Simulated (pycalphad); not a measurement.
Phase fractions of Sn-2.021Al (wt.%)

All values are pycalphad results on the COST 507 light-alloy database (1999) (1 atm), not direct measurements. The database dates from 1999; later assessments differ in places, in temperatures and in the compounds included. Amounts are mole fractions of atoms.

| T (°C) | liquid | fcc | bct (Sn) |
|---|---|---|---|
| 367 | 1.000 | - | - |
| 347 | 0.988 | 0.012 | - |
| 327 | 0.974 | 0.026 | - |
| 307 | 0.963 | 0.037 | - |
| 287 | 0.954 | 0.046 | - |
| 267 | 0.946 | 0.054 | - |
| 247 | 0.940 | 0.060 | - |
| 227 | - | … | … |
| 207 | - | 0.076 | 0.924 |
| 187 | - | 0.078 | 0.922 |
| 167 | - | 0.079 | 0.921 |
| 147 | - | 0.080 | 0.920 |
| 127 | - | 0.081 | 0.919 |
| 107 | - | 0.082 | 0.918 |
| 87 | - | 0.082 | 0.918 |
| 67 | - | 0.083 | 0.917 |
| 47 | - | 0.083 | 0.917 |
| 27 | - | 0.083 | 0.917 |

Some entries are withheld; supply them.


- 227, fcc: 0.074
- 227, bct (Sn): 0.926
